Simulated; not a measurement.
Energy per area of a face: (110) film, 6 layers, bare

Computed with PBE (plane waves to 420 eV, PAW).

Against the bulk crystal on the same in-plane k-mesh (and the ending's molecule); atoms relaxed in the symmetry of the start, in-plane lattice held, smallest surface cell. Spin was allowed only where a name says so.

No spin-orbit coupling.

```
material                                     energy per area (J/m²)
-------------------------------------------  ----------------------
InAs (zinc blende)                                             0.45
SiC (zinc blende, 3C)                                    (withheld)
AlN (zinc blende, the less common polytype)              (withheld)
BN (zinc blende)                                               2.76
```

Problem. Some entries are withheld; supply them.

Solution. 
- SiC (zinc blende, 3C), energy per area (J/m²): 2.90
- AlN (zinc blende, the less common polytype), energy per area (J/m²): 2.22
